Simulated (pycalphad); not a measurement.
An equivalent pycalphad script:

```python
from pycalphad import Database, equilibrium, calculate, variables as v
import numpy as np
db = Database('COST507.tdb')
comps = ['FE', 'AL', 'VA']
phases = ['AL13FE4', 'AL2FE', 'AL5FE2', 'AL5FE4', 'BCC_B2', 'FCC_A1', 'LIQUID']
eq = equilibrium(db, comps, phases, {v.X('AL'): 0.1767, v.T: np.arange(2500, 499, -100), v.P: 101325, v.N: 1}, output=['HM', 'SM'])
```

All values are pycalphad results on the COST 507 light-alloy database (1999) (1 atm), not direct measurements. The database dates from 1999; later assessments differ in places, in temperatures and in the compounds included. Amounts are mole fractions of atoms. Diffusion is slow at the low end, where real alloys seldom reach equilibrium.

Results at three of the temperatures:

```
T = 2300.00 K, P = 101325 Pa, N = 1 mol of atoms
G = -174883 J/mol, H = 78104 J/mol, S = 109.99 J/(mol K)  (SER reference)
chemical potentials (J/mol): Fe -165194, Al -220027
phase             fraction      x(Fe)      x(Al)
LIQUID              1.0000     0.8233     0.1767
```

```
T = 2000.00 K, P = 101325 Pa, N = 1 mol of atoms
G = -142775 J/mol, H = 65060 J/mol, S = 103.92 J/(mol K)  (SER reference)
chemical potentials (J/mol): Fe -132523, Al -190543
phase             fraction      x(Fe)      x(Al)
LIQUID              1.0000     0.8233     0.1767
```

```
T = 1700.00 K, P = 101325 Pa, N = 1 mol of atoms
G = -113505 J/mol, H = 35979 J/mol, S = 87.93 J/(mol K)  (SER reference)
chemical potentials (J/mol): Fe -103199, Al -161526
phase             fraction      x(Fe)      x(Al)
BCC_A2              1.0000     0.8233     0.1767
```

Changes of the phase set, refined by bisection:

```json
[
 {"T (K)": "1798.3", "phases above": "liquid", "phases below": "bcc + liquid"},
 {"T (K)": "1794.6", "phases above": "bcc + liquid", "phases below": "bcc"},
 {"T (K)": "1000.9", "phases above": "bcc", "phases below": "ordered bcc (B2)"}
]
```

BCC_A2 is bcc.
